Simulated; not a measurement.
Planning a run of the program on BiOCl (P4/nmm). The input:

```yaml
crystal:
  lattice:
    - [3.88551, 0.0, 0.0]
    - [0.0, 3.88551, 0.0]
    - [0.0, 0.0, 7.3489]
  atoms:
    - { symbol: Bi, position: [0.5, 0.0, 0.32904] }
    - { symbol: Bi, position: [0.0, 0.5, 0.67096] }
    - { symbol: Cl, position: [0.0, 0.5, 0.1472] }
    - { symbol: Cl, position: [0.5, 0.0, 0.8528] }
    - { symbol: O, position: [0.0, 0.0, 0.5] }
    - { symbol: O, position: [0.5, 0.5, 0.5] }
kpoints:
  mp_grid: { grid: [4, 4, 2] }
  band_path:
    path:
      - [0.0, 0.0, 0.0]
      - [0.0, 0.5, 0.0]
      - [0.5, 0.5, 0.0]
      - [0.0, 0.0, 0.5]
      - [0.0, 0.5, 0.5]
      - [0.5, 0.5, 0.5]
      - [0.0, 0.4, 0.5]
    npoints: 1
hamiltonian:
  xc: hse06
  pseudopotentials: { kind: paw_fr, paw: { folder: soft_1 } }
scf:
  occupations: { method: fixed }
  n_extra_bands: 12
magnetization:
  noncollinear: true
  spin_orbit: true
output:
  eigenvalues: true
```

```sh
dft run input.yaml --threads 4 --pin off --max-ram 138240MiB --backend cuda --events-out ev --progress --plain --runs-dir out --devices 1 --max-vram 26GiB
```

**Question.** Estimate wall time and host memory on 1 × NVIDIA H100 80GB HBM3 (shared by 3 runs) with 4 threads of AMD EPYC 7R13 (Zen 3), shared host.

It took 45 s; on shared hardware allow 23 s to 90 s. Peak host memory was 1.7 GiB. The sizes that set the cost: 2177 plane waves a state, 12 irreducible k points and 16 SCF cycles.

Exact exchange couples every pair of k points and filled bands, so it costs far more than a semilocal run.

[Paths, hosts, dates, memory and timing lines, banners, echoed tables and standing remarks are left out of the program output.]

[Logs are printed without paths, hosts, clocks, repeated set-up lines and the standing remarks that a program may print on its own settings, such as how far it seeks lower states.]

[Runs of the session that timed out or met a known fault of the program may be left out.]

[Cells called generated may have been cut or substituted from an entry of the Crystallography Open Database or the Materials Project.]

[Hosts, paths, dates, database ids (printed as entryN), source tags and the programs' standing remarks are cut or masked in the printed files.]
